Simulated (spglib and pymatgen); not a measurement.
## Y₂ZnSe₄: a form to analyse

```
CELL_PARAMETERS angstrom
      0.00000     5.77874     5.77874
      5.77874     0.00000     5.77874
      5.77874     5.77874     0.00000
ATOMIC_POSITIONS crystal
  Y  0.12500 0.62500 0.62500
  Y  0.62500 0.62500 0.12500
  Y  0.62500 0.12500 0.62500
  Y  0.62500 0.62500 0.62500
  Zn 0.25000 0.25000 0.25000
  Zn 0.00000 0.00000 0.00000
  Se 0.86972 0.37676 0.37676
  Se 0.87324 0.87324 0.38028
  Se 0.37676 0.86972 0.37676
  Se 0.87324 0.87324 0.87324
  Se 0.37676 0.37676 0.37676
  Se 0.87324 0.38028 0.87324
  Se 0.37676 0.37676 0.86972
  Se 0.38028 0.87324 0.87324
```

### Question
Compute the reciprocal basis b1, b2, b3 (a_i·b_j = 2π δ_ij).

### Answer
rows in 1/Å:
```
-0.5436   0.5436   0.5436
 0.5436  -0.5436   0.5436
 0.5436   0.5436  -0.5436
```

Zone volume 0.6427 Å⁻³.

### Question
How many irreducible k-points remain of a Γ-centred 4×4×4 mesh, with time reversal?

### Answer
8 of 64.

### Question
Give a standard band path and its points in this reciprocal basis.

### Answer
One answer among several that fit: the path of Hinuma et al. (seekpath, lattice type cF2): Γ–X, X–U, K–Γ, Γ–L, L–W, W–X.

```json
[
 {"point": "Γ", "k1": "0.0000", "k2": "0.0000", "k3": "0.0000"},
 {"point": "X", "k1": "0.5000", "k2": "0.0000", "k3": "0.5000"},
 {"point": "U", "k1": "0.6250", "k2": "0.2500", "k3": "0.6250"},
 {"point": "K", "k1": "0.3750", "k2": "0.3750", "k3": "0.7500"},
 {"point": "L", "k1": "0.5000", "k2": "0.5000", "k3": "0.5000"},
 {"point": "W", "k1": "0.5000", "k2": "0.2500", "k3": "0.7500"}
]
```

Coordinates from mp-1001021 of the Materials Project (computed, not measured). Worked out with spglib and pymatgen to 0.01 Å.
